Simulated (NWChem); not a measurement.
CH$_{6}$BClSi; SMILES CB([SiH3])Cl

All runs: NWChem. Medium grid unless said otherwise, to which SCAN and Minnesota functionals are sensitive. The geometry was optimised at PBE-D3(BJ)/def2-SVP. Hybrids' shares of exact exchange are those that their runs print; pure functionals count as 0. The functionals differ in more than this share.

| row | share of exact exchange | highest occupied level (eV) |
|---|---|---|
| PBE/def2-SVP | 0.00 | -6.50 |
| M06-L/def2-SVP | 0.00 | -6.80 |
| B3LYP/def2-SVP | 0.20 | withheld |
| M06/def2-SVP | 0.27 | -7.71 |
| PW6B95/def2-SVP | 0.28 | -7.86 |

**Question.** Fit a straight line of the last column on the one before it, predict the withheld value, and compare with the run.

**Answer.** 
1. Means of the 4 shown rows: x = 0.138, y = -7.218. Slope Σ(x − x̄)(y − ȳ)/Σ(x − x̄)² = -0.3129/0.07568 = -4.134; intercept -6.649.
2. The shown rows scatter about the line by 0.113 (root mean square); the largest residual is -0.15, at M06-L/def2-SVP.
3. At x = 0.20 (B3LYP/def2-SVP; inside the shown range) the line gives -7.48.
4. The run gives -7.54, -0.06 from the line, 0.5 times the scatter.
